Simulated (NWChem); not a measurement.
Two isomers of C$_{2}$H$_{3}$ClF$_{2}$Si, each optimised at PBE0/def2-SVP with NWChem. Flexible species stand in one conformer each, which need not be the lowest. 

A: C(=C(/[SiH2]F)F)/Cl
B: Cl[Si@H](F)C(=C)F

**Question.** Which is lower in energy, by how much, and how do their other properties compare?

**Answer.** B is lower by 41.3 kcal/mol in electronic energy; with zero-point energies, B − A = -39.6 kcal/mol.
|  | A | B |
|---|---|---|
| highest occupied level (eV) | -7.55 | -8.13 |
| orbital gap (eV) | 6.75 | 7.34 |
| dipole (D) | 1.69 | 1.23 |
| highest harmonic frequency (cm⁻¹) | 3239 | 3296 |
| zero-point energy (kcal/mol) | 28.9 | 30.5 |
